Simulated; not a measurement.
CHN, SMILES `[C-]#[NH+]` (charge 0, multiplicity 1).

Cartesian coordinates (Å):
SMILES: [NH+]#[C-]
```xyz
3

C      1.0484    -0.4248     0.0000
N     -0.0526    -0.0470     0.0000
H     -0.9958     0.2767     0.0000
```
Charge 0, spin multiplicity 1.

### Question
Give the natural occupations of the active orbitals, the CASSCF energy and the corrected energy for the program with frozen-core fic-MRCISD+Q@CASSCF(10e,9o)/cc-pVTZ // B3LYP-D3(BJ)/def2-TZVP.

### Answer

| Item | Result |
|---|---|
| natural occupations | 1.99, 1.98, 1.98, 1.95, 1.95, 0.05, 0.05, 0.02, 0.02 |
| CASSCF energy | -93.0323 Ha |
| corrected energy | -93.2496 Ha |
| weight of the reference | 0.945 |
